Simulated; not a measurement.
# MoSeO (2H monolayer (Janus)): converging the G0W0 gap, part 2 of 2

How do accuracy and time trade against each other in G0W0 on MoSeO (2H monolayer (Janus))?

G0W0 on LDA, plane waves, PAW; PAW set soft_1. Known limits of the many-body steps: not at the basis limit; coarse mesh for a sheet; no spin-orbit coupling.

So far. Step 5 (807 empty bands, screening to 135 eV): Against the run with 6×6×1 mesh, 439 empty bands, screening to 90 eV, PAW set soft_1 files, the gap moves by +0.02 eV.

## (6) Changing the k mesh: 3×3×1 mesh, 204 empty bands, screening to 54 eV, PAW set soft_1 files

Only the mesh changes. It samples the long-range screening, which converges on its own terms. Bands and cutoff differ from the step before, so it is read against an earlier run that matches them.

input.yaml

```yaml
crystal:
  lattice:
    - [3.0092173086, 0.0, 0.0]
    - [-1.5046086543, 2.6060586348, 0.0]
    - [0.0, 0.0, 28.9]
  atoms:
    - { symbol: Mo, position: [0.3333333333, 0.6666666667, 0.5115069025] }
    - { symbol: O, position: [0.6666666667, 0.3333333333, 0.5492521945] }
    - { symbol: Se, position: [0.6666666667, 0.3333333333, 0.4507478055] }
  periodic: [true, true, false]
kpoints:
  mp_grid: { grid: [3, 3, 1] }
hamiltonian:
  xc: lda
  pseudopotentials: { kind: paw, paw: { folder: soft_1 }, xc_functional: pbe }
scf:
  occupations: { method: fixed }
gw:
  n_empty_bands: 204
  ecut_chi: 54.0
  qp_bands: [v2, c2]
  qp_kpoints: band_edges
  screening: { model: contour_deformation }
```

Started as:

```sh
$ dft run input.yaml --threads 4 --pin off --max-ram 17510MiB --backend cpu --events-out ev --progress --plain --runs-dir out
```

Numbers of over 12 decimals in the logs are rounded to 6 here.

Output:

```text
[...]
Crystal: 3 atoms, lattice volume = 226.639 Å³
Basis set: ecut = 420 eV, 4309 PW (Γ)
Bands: 22, of which v1, the nominal top of the filled ones, is band 18 counted from 1 (17 counted from 0)
Symmetry: 6 space group operations
[...]
k-points: 3 of 9 (time reversal used)
[...]
1    19     -4.2718   -14.4803    -3.9902   -19.4393  0.7139    -3.2627    -3.3029  root
     1    20     -3.5452   -16.0947    -4.2720   -21.5029  0.6962    -2.3702    -2.4090  root
     2    17     -8.6301   -22.4413     3.6013   -19.0052  0.6880    -8.4657    -8.4649  root
     2    18     -6.6844   -20.1275     1.3128   -19.2409  0.7129    -6.2625    -6.2582  root
     2    19     -4.5954   -15.7134    -4.2684   -21.0655  0.6997    -3.4505    -3.5118  root
     2    20     -3.1814   -14.6871    -4.2202   -19.9155  0.7094    -2.1361    -2.1732  root
[key lines of the parts left out:]
SCF converged after 11 iterations
Free energy (F): -10782.414396 eV
Fermi energy:    -5.483828 eV
```

It took 14 s on 4 threads of Arm Neoverse V1, shared host; peak memory 1.1 GiB.

Numbers from this step:

| Item | Value |
| --- | --- |
| bands summed | 222 |
| plane waves in the screening matrix | 197 |
| G0W0 gap on the mesh | 1.598 eV |
| k of the valence top | 0, 0, 0 |
| k of the conduction bottom | 0.3333, 0.3333, 0 |
| starting gap on the mesh | 0.8884 eV |
| least direct G0W0 gap on the computed points | 2.746 eV |

Against the run with 6×6×1 mesh, 204 empty bands, screening to 54 eV, PAW set soft_1 files, the gap moves by −0.09 eV.

## (7) Changing the k mesh: 9×9×1 mesh, 204 empty bands, screening to 54 eV, PAW set soft_1 files

input.yaml: that of step 6 with these lines changed.

```diff
@@ -11,3 +11,3 @@
 kpoints:
-  mp_grid: { grid: [3, 3, 1] }
+  mp_grid: { grid: [9, 9, 1] }
 hamiltonian:
```

Output:

```text
[...]
Crystal: 3 atoms, lattice volume = 226.639 Å³
Basis set: ecut = 420 eV, 4309 PW (Γ)
Bands: 22, of which v1, the nominal top of the filled ones, is band 18 counted from 1 (17 counted from 0)
Symmetry: 6 space group operations
[...]
k-points: 12 of 81 (time reversal used)
[...]
1    20     -3.2543   -16.7961    -3.9447   -21.9369  0.7071    -1.9995    -2.0583  root
[...]
11    17     -8.5994   -22.4299     3.4988   -18.9897  0.6900    -8.5409    -8.5409  root
    11    18     -6.7448   -19.7948     0.9127   -19.2830  0.7228    -6.3469    -6.3439  root
    11    19     -4.6245   -16.2076    -3.7173   -21.0827  0.7174    -3.4196    -3.4667  root
    11    20     -3.1804   -14.6771    -4.1330   -19.9252  0.7136    -2.0177    -2.0653  root
[key lines of the parts left out:]
SCF converged after 11 iterations
Free energy (F): -10782.376131 eV
Fermi energy:    -5.503433 eV
```

Elapsed: 2.8 min, on 4 threads; peak memory 1.5 GiB; 11 min of CPU time.

This step gave:

```
bands summed                                 : 222
plane waves in the screening matrix          : 197
G0W0 gap on the mesh                         : 1.683 eV
k of the valence top                         : 0, 0, 0
k of the conduction bottom                   : 0.3333, 0.3333, 0
starting gap on the mesh                     : 0.8789 eV
least direct G0W0 gap on the computed points : 2.877 eV
```

Against the run with 3×3×1 mesh, 204 empty bands, screening to 54 eV, PAW set soft_1 files, the gap moves by +0.08 eV.

## (8) The runs together

Times are wall times on 4 threads of Arm Neoverse V1, shared host, good to a factor of about two.

```csv
mesh,files,frequency,bands summed,cutoff (eV),start (eV),G0W0 (eV),time,host memory (GiB)
6×6×1,PAW set soft_1,contour deformation,90,27,0.880,1.890,15 s,0.71
6×6×1,PAW set soft_1,contour deformation,222,54,0.880,1.684,52 s,1.5
6×6×1,PAW set soft_1,contour deformation,457,90,0.880,1.655,4.1 min,3.6
6×6×1,PAW set soft_1,contour deformation,825,135,0.880,1.676,18 min,7.8
3×3×1,PAW set soft_1,contour deformation,222,54,0.888,1.598,14 s,1.1
9×9×1,PAW set soft_1,contour deformation,222,54,0.879,1.683,2.8 min,1.5
```

How the two edges are built up, in eV (the quasiparticle level is the starting level plus Σx plus Σc less Vxc):

```csv
run,edge,start,Σx,Σc,Vxc,Z,QP
90 bands,valence top,-5.50,-21.16,1.65,-20.07,0.73,-4.95
90 bands,conduction bottom,-4.62,-16.17,-3.35,-21.08,0.73,-3.06
222 bands,valence top,-5.50,-21.16,1.45,-20.07,0.72,-5.15
222 bands,conduction bottom,-4.62,-16.17,-3.76,-21.08,0.72,-3.47
457 bands,valence top,-5.50,-21.16,1.25,-20.07,0.71,-5.35
457 bands,conduction bottom,-4.62,-16.17,-3.99,-21.08,0.71,-3.70
825 bands,valence top,-5.50,-21.16,1.08,-20.07,0.71,-5.51
825 bands,conduction bottom,-4.62,-16.17,-4.13,-21.08,0.71,-3.84
```

## (9) What came out

| Quantity | Value |
| --- | --- |
| 90 bands, 27 eV | 1.890 eV |
| 222 bands, 54 eV | 1.684 eV |
| 457 bands, 90 eV | 1.655 eV |
| 825 bands, 135 eV | 1.676 eV |
| mesh and start | 6×6×1, LDA |

In words: From 90 to 825 bands the gap moves by −0.21 eV while the time grows 69-fold. Σc changes by −0.57 eV at the valence top and −0.78 eV at the conduction bottom, so the levels themselves move more than the gap between them. The gap turns back along the series, so no limit is drawn from it. On the 3×3×1 mesh in place of 6×6×1 the gap differs by −0.09 eV, of which +0.01 eV is already in the start. On the 9×9×1 mesh in place of 6×6×1 the gap differs by −0.001 eV, of which −0.001 eV is already in the start. The mesh in the plane is coarse for a sheet; gap and any exciton binding can still move on denser ones. The many-body steps are scalar-relativistic: spin-orbit coupling is not in them.

[Paths, hosts, dates, memory and timing lines, banners, echoed tables and standing remarks are left out of the program output.]

[Logs are printed without paths, hosts, clocks, repeated set-up lines and the standing remarks that a program may print on its own settings, such as how far it seeks lower states.]

[Runs of the session that timed out or met a known fault of the program may be left out.]

[Cells called generated may have been cut or substituted from an entry of the Crystallography Open Database or the Materials Project.]

[Hosts, paths, dates, database ids (printed as entryN), source tags and the programs' standing remarks are cut or masked in the printed files.]
